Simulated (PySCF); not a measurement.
Gas-phase reaction: 6 CH3Cl + C6H6 = 3 CH2Cl2 + 3 C3H6 (propylene)

Energies from PySCF, thermal terms from the rigid-rotor harmonic-oscillator model, ideal gas at 1 bar. 'Table' is the NASA 1993 thermochemical table (part measured, part estimated). † marks an energy on the PBE0/def2-TZVP geometry and frequencies; other levels use their own. CCSD(T) freezes the core. 6-31G* has spherical d functions here. All species are closed-shell singlets. B3LYP is the form with VWN-RPA correlation. For this reaction the table lies outside the span of B3LYP, M06-2X, MP2, r2SCAN, ωB97M-V, ωB97X-V in their largest bases here; which side is off was not settled. CCSD(T) isn't extrapolated to the basis-set limit. The harmonic model lacks anharmonicity and excited electronic states, which grow with temperature; levels with a mode under 35 cm⁻¹ are left out. Internal rotation in C3H6 (propylene) is treated as a harmonic vibration of one conformer, which makes the entropy rough.

log10 K (1 bar standard state):

| T (K) | table | B3LYP/6-31G* | B3LYP/def2-TZVP† | CCSD(T)/def2-SVP† |
|---|---|---|---|---|
| 500 | -22.2 | -27.5 | -24.7 | -22.4 |
| 1400 | -9.5 | -11.4 | -10.4 | -9.6 |
| 1600 | -8.6 | -10.2 | -9.4 | -8.7 |
| 2000 | -7.3 | -8.6 | -7.9 | -7.3 |
| 2500 | -6.3 | -7.2 | -6.6 | -6.2 |
Ten kJ in ΔG° is worth 1.04 decades in K at 500 K and 0.21 at 2500 K.
